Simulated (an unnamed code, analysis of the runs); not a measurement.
# A homologous series of junctions, from chain of 1 furan ring with methyl sulfide ends, between Au (111) faces with adatoms, part 2 of 3

Wanted: G and thermopower along the series, and a fit against length.

unnamed code; DFT PBE, plane waves, PAW; relaxation of a junction, electrodes held but for their tips (the session's first sound run).

So far, conductance of the junction (G₀): step 3 (the open system, 91 atoms, molecule oligofuran 1, methyl …) 0.0728.

## Step 4: Landauer integrals, 91 atoms

This step: Landauer integrals over the computed T(E), interpolated linearly between its energies (analysis of the runs above).

Conductance and thermopower are moments of T(E) over the thermal window; sliding the window along E stands for a gate that leaves T(E) rigid.

Numbers from this step:

```yaml
conductance_at_300_k_interpolated_from_t_e: 0.07272 G₀
thermopower_at_300_k: -7.111 μV/K
lorenz_number_over_l0: 1.029
```

T(E) held rigid; rough near sharp steps of T(E). Table of conductance at 300 K by shift of the leads' level:

```csv
shift of the leads' level (eV),conductance at 300 K (G₀)
-0.350,0.0686
-0.300,0.0657
-0.250,0.0654
-0.200,0.0659
-0.150,0.0668
-0.100,0.0681
-0.050,0.0700
0.000,0.0727
0.050,0.077
0.100,0.0840
0.150,0.0965
0.200,0.108
0.250,0.0883
0.300,0.0569
0.350,0.0433
```

T(E) held rigid; rough near sharp steps of T(E). Thermopower at 300 K against shift of the leads' level:

```csv
shift of the leads' level (eV),thermopower at 300 K (μV/K)
-0.350,11.9
-0.300,3.44
-0.250,-0.215
-0.200,-1.55
-0.150,-2.33
-0.100,-3.39
-0.050,-4.85
0.000,-7.11
0.050,-10.7
0.100,-16.1
0.150,-19.1
0.200,3.45
0.250,46.6
0.300,56.2
0.350,25.6
```

The two levels move by half the bias each and T(E) is held rigid. Table of current from the zero-bias T(E) by bias:

```csv
bias (V),current from the zero-bias T(E) (μA)
0.000,0
0.100,0.565
0.200,1.14
0.300,1.75
0.400,2.41
0.500,3.06
0.600,3.59
0.700,4.04
0.800,4.48
```

By hand, Mott's formula: S = −(π²k²T/3e) d ln T/dE, and π²k²T/3e = 7.33 μV/K × eV at 300 K. The computed T is 0.0689 at -0.070 eV and 0.0783 at +0.070 eV, so d ln T/dE ≈ 0.913 per eV and S ≈ -6.69 μV/K, against -7.11 from the integrals.

The thermopower is -7.11 μV/K. The Lorenz ratio is 1.03, where the Wiedemann-Franz law gives 1. These values rest on a semilocal level alignment and on the mesh across the current. Moving the level by up to 0.1 eV either way gives -16 to -3.4 μV/K.

## Step 5: Relaxing the junction, 98 atoms, molecule oligofuran 2, methyl sulfide ends, units 2

This step: DFT PBE, plane waves, PAW; relaxation of a junction, electrodes held but for their tips (unnamed code).

System of this step: chain of 2 furan rings with methyl sulfide ends, between Au (111) faces with adatoms. The cell holds 98 atoms: 74 Au, 2 S, 10 C, 2 O and 10 H. Cell: a = 8.825 Å, b = 8.825 Å, c = 33.006 Å, α = 90.0°, β = 90.0°, γ = 60.0°. Electrodes: Au (111) 3x3 face with an adatom; the apex atoms were set 11.726 Å apart; the free molecule is CSc1ccc(-c2ccc(SC)o2)o1. Regions: lower lead, 37 atoms (37 Au); bridge, 24 atoms (2 S, 10 C, 2 O and 10 H); upper lead, 37 atoms (37 Au). The structure is stacked along c, and the current runs across the ab planes.

The bridge and the electrodes' tips relax, while 72 atoms stay at the lead's spacing, so that the ends still repeat as a lead.

File input.yaml:

```yaml
crystal:
  lattice:
    - [8.8246926292, 0.0, 0.0]
    - [4.4123463146, 7.6424079975, 0.0]
    - [0.0, 0.0, 33.0055587428]
  atoms:
    - { symbol: Au, position: [0.722222222, 0.722222222, 0.0] }
    - { symbol: Au, position: [0.722222222, 0.055555556, 0.0] }
    - { symbol: Au, position: [0.722222222, 0.388888889, 0.0] }
    - { symbol: Au, position: [0.055555556, 0.722222222, 0.0] }
    - { symbol: Au, position: [0.055555556, 0.055555556, 0.0] }
    - { symbol: Au, position: [0.055555556, 0.388888889, 0.0] }
    - { symbol: Au, position: [0.388888889, 0.722222222, 0.0] }
    - { symbol: Au, position: [0.388888889, 0.055555556, 0.0] }
    - { symbol: Au, position: [0.388888889, 0.388888889, 0.0] }
    - { symbol: Au, position: [0.833333333, 0.833333333, 0.072768867] }
    - { symbol: Au, position: [0.833333333, 0.166666667, 0.072768867] }
    - { symbol: Au, position: [0.833333333, 0.5, 0.072768867] }
    - { symbol: Au, position: [0.166666667, 0.833333333, 0.072768867] }
    - { symbol: Au, position: [0.166666667, 0.166666667, 0.072768867] }
    - { symbol: Au, position: [0.166666667, 0.5, 0.072768867] }
    - { symbol: Au, position: [0.5, 0.833333333, 0.072768867] }
    - { symbol: Au, position: [0.5, 0.166666667, 0.072768867] }
    - { symbol: Au, position: [0.5, 0.5, 0.072768867] }
    - { symbol: Au, position: [0.944444444, 0.944444444, 0.145537734] }
    - { symbol: Au, position: [0.944444444, 0.277777778, 0.145537734] }
    - { symbol: Au, position: [0.944444444, 0.611111111, 0.145537734] }
    - { symbol: Au, position: [0.277777778, 0.944444444, 0.145537734] }
    - { symbol: Au, position: [0.277777778, 0.277777778, 0.145537734] }
    - { symbol: Au, position: [0.277777778, 0.611111111, 0.145537734] }
    - { symbol: Au, position: [0.611111111, 0.944444444, 0.145537734] }
    - { symbol: Au, position: [0.611111111, 0.277777778, 0.145537734] }
    - { symbol: Au, position: [0.611111111, 0.611111111, 0.145537734] }
    - { symbol: Au, position: [0.055555556, 0.055555556, 0.218306601] }
    - { symbol: Au, position: [0.055555556, 0.388888889, 0.218306601] }
    - { symbol: Au, position: [0.055555556, 0.722222222, 0.218306601] }
[... 62 atom lines left out ...]
    - { symbol: Au, position: [0.944444444, 0.611111111, 0.927231133] }
    - { symbol: Au, position: [0.944444444, 0.944444444, 0.927231133] }
    - { symbol: Au, position: [0.944444444, 0.277777778, 0.927231133] }
    - { symbol: Au, position: [0.277777778, 0.611111111, 0.927231133] }
    - { symbol: Au, position: [0.277777778, 0.944444444, 0.927231133] }
    - { symbol: Au, position: [0.277777778, 0.277777778, 0.927231133] }
kpoints:
  mp_grid: { grid: [2, 2, 1] }
scf:
  occupations: { method: fermi_dirac, width: 0.1 }
hamiltonian:
  xc: pbe
relax:
  constraints:
    - { sites: [0, 1, 2, 3, 4, 5, 6, 7, 8, 9, 10, 11, 12, 13, 14, 15, 16, 17, 18, 19, 20, 21, 22, 23, 24, 25, 26, 27, 28, 29, 30, 31, 32, 33, 34, 35, 62, 63, 64, 65, 66, 67, 68, 69, 70, 71, 72, 73, 74, 75, 76, 77, 78, 79, 80, 81, 82, 83, 84, 85, 86, 87, 88, 89, 90, 91, 92, 93, 94, 95, 96, 97] }
  f_tol: 0.05
  max_steps: 35
```

Command:

```sh
dft run input.yaml --threads 16 --pin off --max-ram 61440MiB --backend cuda --events-out ev --progress --plain --runs-dir out --max-vram 78GiB
```

Numbers of over 12 decimals in the logs are rounded to 6 here.

Output:

```text
[...]
SCF 1 converged in 7 iterations: F = -978646.236288 eV  dr2 = 5.10e-5
[...]
SCF 3 converged in 6 iterations: F = -978646.512103 eV  dr2 = 5.97e-6
[...]
SCF 5 converged in 8 iterations: F = -978646.546305 eV  dr2 = 9.81e-8
[...]
SCF 7 converged in 7 iterations: F = -978646.573207 eV  dr2 = 1.77e-6
[...]
SCF 9 converged in 7 iterations: F = -978646.603192 eV  dr2 = 2.45e-6
[...]
- { symbol: Au, position: [0.277777778, 0.611111, 0.708925] }
    - { symbol: Au, position: [0.277778, 0.944444, 0.708925] }
    - { symbol: Au, position: [0.611111, 0.277777778, 0.708925] }
    - { symbol: Au, position: [0.611111111, 0.611111, 0.708925] }
    - { symbol: Au, position: [0.611111, 0.944444, 0.708925] }
    - { symbol: Au, position: [0.944444, 0.277777778, 0.708925] }
[...]
- { symbol: Au, position: [0.944444, 0.277777778, 0.927231] }
    - { symbol: Au, position: [0.277777778, 0.611111, 0.927231] }
    - { symbol: Au, position: [0.277778, 0.944444, 0.927231] }
    - { symbol: Au, position: [0.277778, 0.277777778, 0.927231] }
```

Elapsed: 44 s, on 1 × NVIDIA GB200 with 16 threads of Arm Neoverse V2, shared host; peak memory 2 GiB.

Step by step:

```csv
step,energy less that of the first step (eV),largest force component (eV/Å)
1,0.0000,1.6761
2,-0.1801,0.9352
3,-0.2758,0.5115
4,-0.2980,0.1204
5,-0.3100,0.1386
6,-0.3223,0.2676
7,-0.3369,0.2997
8,-0.3522,0.2588
9,-0.3669,0.2284
10,-0.3764,0.2019
11,-0.3839,0.1358
12,-0.3907,0.1123
13,-0.3938,0.0766
14,-0.3957,0.0463
15,-0.3957,0.0461
16,-0.3967,0.0570
17,-0.3974,0.0380
18,-0.3974,0.0380
19,-0.3983,0.0413
20,-0.3982,0.1316
21,-0.4000,0.0441
```

Relaxation step 20 was tried and not accepted.

The atoms that moved most (Å):

```csv
atom,dx,dy,dz,length
H55,-1.088,1.304,0.753,1.858
H58,1.088,-1.304,-0.753,1.858
H57,1.006,-1.190,-0.712,1.713
H56,-1.006,1.190,0.712,1.713
C41,-0.685,0.866,0.513,1.218
C47,0.685,-0.866,-0.513,1.218
C42,-0.642,0.807,0.486,1.140
C46,0.642,-0.807,-0.486,1.140
```

The largest force component on a free atom ends at 0.044 eV/Å, under the limit of 0.05. The apex atoms end 11.82 Å apart, and their nearest bridge atoms lie at 2.42 Å (Au–S) and 2.42 Å (Au–S).

## Step 6: Transmission between the leads, 98 atoms, molecule oligofuran 2, methyl sulfide ends, units 2

This step: DFT PBE, plane waves, PAW; transmission of a junction between electrodes (unnamed code).

The transmission is computed for this geometry in the same way.

File input.yaml:

```yaml
crystal:
  lattice:
    - [8.8246926292, 0.0, 0.0]
    - [4.4123463146, 7.6424079975, 0.0]
    - [0.0, 0.0, 33.0055587428]
  atoms:
    - { symbol: Au, position: [0.722222222, 0.722222222, 7.6e-09] }
    - { symbol: Au, position: [0.722222222, 0.055555556, 7.6e-09] }
    - { symbol: Au, position: [0.722222222, 0.388888889, 7.6e-09] }
    - { symbol: Au, position: [0.055555556, 0.722222222, 7.6e-09] }
    - { symbol: Au, position: [0.055555556, 0.055555556, 7.6e-09] }
    - { symbol: Au, position: [0.055555556, 0.388888889, 7.6e-09] }
    - { symbol: Au, position: [0.388888889, 0.722222222, 7.6e-09] }
    - { symbol: Au, position: [0.388888889, 0.055555556, 7.6e-09] }
    - { symbol: Au, position: [0.388888889, 0.388888889, 7.6e-09] }
    - { symbol: Au, position: [0.833333333, 0.833333333, 0.0727688746] }
    - { symbol: Au, position: [0.833333333, 0.166666667, 0.0727688746] }
    - { symbol: Au, position: [0.833333333, 0.5, 0.0727688746] }
    - { symbol: Au, position: [0.166666667, 0.833333333, 0.0727688746] }
    - { symbol: Au, position: [0.166666667, 0.166666667, 0.0727688746] }
    - { symbol: Au, position: [0.166666667, 0.5, 0.0727688746] }
    - { symbol: Au, position: [0.5, 0.833333333, 0.0727688746] }
    - { symbol: Au, position: [0.5, 0.166666667, 0.0727688746] }
    - { symbol: Au, position: [0.5, 0.5, 0.0727688746] }
    - { symbol: Au, position: [0.944444444, 0.944444444, 0.1455377416] }
    - { symbol: Au, position: [0.944444444, 0.277777778, 0.1455377416] }
    - { symbol: Au, position: [0.944444444, 0.611111111, 0.1455377416] }
    - { symbol: Au, position: [0.277777778, 0.944444444, 0.1455377416] }
    - { symbol: Au, position: [0.277777778, 0.277777778, 0.1455377416] }
    - { symbol: Au, position: [0.277777778, 0.611111111, 0.1455377416] }
    - { symbol: Au, position: [0.611111111, 0.944444444, 0.1455377416] }
    - { symbol: Au, position: [0.611111111, 0.277777778, 0.1455377416] }
    - { symbol: Au, position: [0.611111111, 0.611111111, 0.1455377416] }
    - { symbol: Au, position: [0.055555556, 0.055555556, 0.2183066091] }
    - { symbol: Au, position: [0.055555556, 0.388888889, 0.2183066091] }
    - { symbol: Au, position: [0.055555556, 0.722222222, 0.2183066091] }
[... 62 atom lines left out ...]
    - { symbol: Au, position: [0.944444444, 0.611111111, 0.9272311406] }
    - { symbol: Au, position: [0.944444444, 0.944444444, 0.9272311406] }
    - { symbol: Au, position: [0.944444444, 0.277777778, 0.9272311406] }
    - { symbol: Au, position: [0.277777778, 0.611111111, 0.9272311406] }
    - { symbol: Au, position: [0.277777778, 0.944444444, 0.9272311406] }
    - { symbol: Au, position: [0.277777778, 0.277777778, 0.9272311406] }
kpoints:
  mp_grid: { grid: [4, 4, 1] }
scf:
  occupations: { method: fermi_dirac, width: 0.1 }
hamiltonian:
  xc: pbe
output:
  transmission: { leads: [[89, 0]], e_range: [-0.7, 0.7], de: 0.035, kmesh: [4, 4] }
  dos: { projected: true, e_range: [-5, 4] }
  write_potential: true
  write_density: true
  volumetric_format: npy
```

Output:

```text
[...]
Crystal: 98 atoms, lattice volume = 2225.958 Å³
Basis set: ecut = 420 eV, 43545 PW (Γ)
Bands: 888, of which v1, the nominal top of the filled ones, is band 740 counted from 1 (739 counted from 0)
Symmetry: 2 space group operations
[...]
k-points: 10 of 16
[...]
transmission: 150 of 500 steps passed
[...]
SCF converged after 10 iterations
[...]
--- Transmission ---
  basis      : 595 plane waves across, 50 finite elements along
  points     : 10, standing for a mesh of 4 x 4
  on the GPU : 10 of these points
[...]
filled         : 0.2 meV under the level at which it is neutral
    channels       : 7.687500e0 a spin
[...]
junction   : crystal 0 to crystal 0, -0.50 to 30.10 Å
    transmission   : 2.741020e-2 a spin
[...]
resistance     : 3.1304e-1 Ω µm² beyond half of each lead's own
```

The job ended after 3.5 min (1 × NVIDIA GB200 with 16 threads; peak memory 19 GiB; 26 min of CPU time).

The transmission, one spin by energy, zero at the Fermi level:

```csv
energy (eV),"transmission, one spin"
-0.700,0.0364
-0.665,0.0363
-0.595,0.0394
-0.560,0.0433
-0.525,0.0471
-0.490,0.0469
-0.455,0.0407
-0.420,0.0329
-0.350,0.0258
-0.315,0.0251
-0.280,0.0248
-0.210,0.0248
-0.175,0.0249
-0.105,0.0254
-0.070,0.0259
-0.035,0.0266
0.000,0.0274
0.035,0.0286
0.070,0.0302
0.105,0.0322
0.175,0.0411
0.210,0.0642
0.280,0.0247
0.315,0.0199
0.350,0.0189
0.420,0.0199
0.455,0.0210
0.490,0.0223
0.560,0.0260
0.595,0.0284
0.665,0.0350
0.700,0.0392
```

The conductance is 0.0277 G₀. The conductance is 0.38 times that of the last run that gave one. The lead's Hamiltonian steps by 28.3 meV, which the program calls too much for a lead. The largest term of the program's error estimate is 64 %, from the k-mesh.

## Step 7: Landauer integrals, 98 atoms

This step: Landauer integrals over the computed T(E), interpolated linearly between its energies (analysis of the runs above).

T(E) held rigid; rough near sharp steps of T(E). The conductance at 300 K by shift of the leads' level:

```csv
shift of the leads' level (eV),conductance at 300 K (G₀)
-0.350,0.0272
-0.300,0.0254
-0.250,0.0249
-0.200,0.0249
-0.150,0.0251
-0.100,0.0256
-0.050,0.0265
0.000,0.0277
0.050,0.0298
0.100,0.0332
0.150,0.0394
0.200,0.0457
0.250,0.0389
0.300,0.0264
0.350,0.0208
```

The thermopower is -8.81 μV/K. The Lorenz ratio is 1.04, where the Wiedemann-Franz law gives 1. These values rest on a semilocal level alignment and on the mesh across the current. Moving the level by up to 0.1 eV either way gives -20 to -3.8 μV/K.

## Step 8: Relaxation of the scattering region, 105 atoms, molecule oligofuran 3, methyl sulfide ends, units 3

This step: DFT PBE, plane waves, PAW; relaxation of a junction, electrodes held but for their tips (unnamed code).

System of this step: chain of 3 furan rings with methyl sulfide ends, between Au (111) faces with adatoms. The cell holds 105 atoms: 74 Au, 2 S, 14 C, 3 O and 12 H. Its edges and angles: a = 8.825 Å, b = 8.825 Å, c = 36.402 Å, α = 90.0°, β = 90.0°, γ = 60.0°. Electrodes: Au (111) 3x3 face with an adatom; the apex atoms were set 15.122 Å apart; the free molecule is CSc1ccc(-c2ccc(-c3ccc(SC)o3)o2)o1. Regions: lower lead, 37 atoms (37 Au); bridge, 31 atoms (2 S, 14 C, 3 O and 12 H); upper lead, 37 atoms (37 Au). The structure is stacked along c, and the current runs across the ab planes.

The bridge and the electrodes' tips relax, while 72 atoms stay at the lead's spacing, so that the ends still repeat as a lead.

File input.yaml:

```yaml
crystal:
  lattice:
    - [8.8246926292, 0.0, 0.0]
    - [4.4123463146, 7.6424079975, 0.0]
    - [0.0, 0.0, 36.4021109428]
  atoms:
    - { symbol: Au, position: [0.722222222, 0.722222222, 0.0] }
    - { symbol: Au, position: [0.722222222, 0.055555556, 0.0] }
    - { symbol: Au, position: [0.722222222, 0.388888889, 0.0] }
    - { symbol: Au, position: [0.055555556, 0.722222222, 0.0] }
    - { symbol: Au, position: [0.055555556, 0.055555556, 0.0] }
    - { symbol: Au, position: [0.055555556, 0.388888889, 0.0] }
    - { symbol: Au, position: [0.388888889, 0.722222222, 0.0] }
    - { symbol: Au, position: [0.388888889, 0.055555556, 0.0] }
    - { symbol: Au, position: [0.388888889, 0.388888889, 0.0] }
    - { symbol: Au, position: [0.833333333, 0.833333333, 0.065979062] }
    - { symbol: Au, position: [0.833333333, 0.166666667, 0.065979062] }
    - { symbol: Au, position: [0.833333333, 0.5, 0.065979062] }
    - { symbol: Au, position: [0.166666667, 0.833333333, 0.065979062] }
    - { symbol: Au, position: [0.166666667, 0.166666667, 0.065979062] }
    - { symbol: Au, position: [0.166666667, 0.5, 0.065979062] }
    - { symbol: Au, position: [0.5, 0.833333333, 0.065979062] }
    - { symbol: Au, position: [0.5, 0.166666667, 0.065979062] }
    - { symbol: Au, position: [0.5, 0.5, 0.065979062] }
    - { symbol: Au, position: [0.944444444, 0.944444444, 0.131958123] }
    - { symbol: Au, position: [0.944444444, 0.277777778, 0.131958123] }
    - { symbol: Au, position: [0.944444444, 0.611111111, 0.131958123] }
    - { symbol: Au, position: [0.277777778, 0.944444444, 0.131958123] }
    - { symbol: Au, position: [0.277777778, 0.277777778, 0.131958123] }
    - { symbol: Au, position: [0.277777778, 0.611111111, 0.131958123] }
    - { symbol: Au, position: [0.611111111, 0.944444444, 0.131958123] }
    - { symbol: Au, position: [0.611111111, 0.277777778, 0.131958123] }
    - { symbol: Au, position: [0.611111111, 0.611111111, 0.131958123] }
    - { symbol: Au, position: [0.055555556, 0.055555556, 0.197937185] }
    - { symbol: Au, position: [0.055555556, 0.388888889, 0.197937185] }
    - { symbol: Au, position: [0.055555556, 0.722222222, 0.197937185] }
[... 69 atom lines left out ...]
    - { symbol: Au, position: [0.944444444, 0.611111111, 0.934020938] }
    - { symbol: Au, position: [0.944444444, 0.944444444, 0.934020938] }
    - { symbol: Au, position: [0.944444444, 0.277777778, 0.934020938] }
    - { symbol: Au, position: [0.277777778, 0.611111111, 0.934020938] }
    - { symbol: Au, position: [0.277777778, 0.944444444, 0.934020938] }
    - { symbol: Au, position: [0.277777778, 0.277777778, 0.934020938] }
kpoints:
  mp_grid: { grid: [2, 2, 1] }
scf:
  occupations: { method: fermi_dirac, width: 0.1 }
hamiltonian:
  xc: pbe
relax:
  constraints:
    - { sites: [0, 1, 2, 3, 4, 5, 6, 7, 8, 9, 10, 11, 12, 13, 14, 15, 16, 17, 18, 19, 20, 21, 22, 23, 24, 25, 26, 27, 28, 29, 30, 31, 32, 33, 34, 35, 69, 70, 71, 72, 73, 74, 75, 76, 77, 78, 79, 80, 81, 82, 83, 84, 85, 86, 87, 88, 89, 90, 91, 92, 93, 94, 95, 96, 97, 98, 99, 100, 101, 102, 103, 104] }
  f_tol: 0.05
  max_steps: 35
```

Output:

```text
[...]
Crystal: 105 atoms, lattice volume = 2455.028 Å³
Basis set: ecut = 420 eV, 48031 PW (Γ), exchange–correlation on 120×120×500 points (8 copies of the dense FFT grid, shifted against one another)
Bands: 903, of which v1, the nominal top of the filled ones, is band 752 counted from 1 (751 counted from 0)
Symmetry: 1 space group operations
[...]
k-points: 4
[...]
- { symbol: Au, position: [0.277778, 0.944444, 0.736083754] }
    - { symbol: Au, position: [0.611111111, 0.277778, 0.736083754] }
    - { symbol: Au, position: [0.611111111, 0.611111, 0.736083754] }
    - { symbol: Au, position: [0.611111111, 0.944444, 0.736083754] }
    - { symbol: Au, position: [0.944444, 0.277778, 0.736083754] }
[...]
- { symbol: Au, position: [0.944444, 0.277778, 0.934021] }
    - { symbol: Au, position: [0.277777778, 0.611111, 0.934021] }
    - { symbol: Au, position: [0.277778, 0.944444, 0.934021] }
    - { symbol: Au, position: [0.277777778, 0.277778, 0.934021] }
[key lines of the parts left out:]
SCF converged after 9 iterations
```

Elapsed: 27 s, on 1 × NVIDIA GB200 with 16 threads; peak memory 2 GiB.

Relaxation path:

```csv
step,energy less that of the first step (eV),largest force component (eV/Å)
1,0.0000,1.6185
2,-0.4077,0.7865
3,-0.5388,0.3276
4,-0.5667,0.1556
5,-0.5763,0.1002
6,-0.5835,0.1064
7,-0.5936,0.1225
8,-0.6005,0.1416
9,-0.6051,0.1123
10,-0.6086,0.0649
11,-0.6099,0.0314
```

The atoms that moved most (Å):

```csv
atom,dx,dy,dz,length
H57,0.300,0.718,0.246,0.816
H64,-0.318,-0.675,0.181,0.768
H58,0.250,0.642,0.250,0.733
H61,0.317,-0.605,-0.250,0.728
C51,-0.273,-0.627,0.098,0.691
C50,-0.166,-0.667,-0.025,0.688
H60,0.506,-0.292,-0.302,0.658
H65,-0.428,-0.438,0.221,0.651
```

The largest force component on a free atom ends at 0.031 eV/Å, under the limit of 0.05. The apex atoms end 15.28 Å apart, and their nearest bridge atoms lie at 2.38 Å (Au–S) and 2.39 Å (Au–S).

(Continued in part 3 of 3.)

[Logs are printed without paths, hosts, clocks, repeated set-up lines and the standing remarks that a program may print on its own settings, such as how far it seeks lower states.]

[Hosts, paths, dates, database ids (printed as entryN), source tags and the programs' standing remarks are cut or masked in the printed files.]
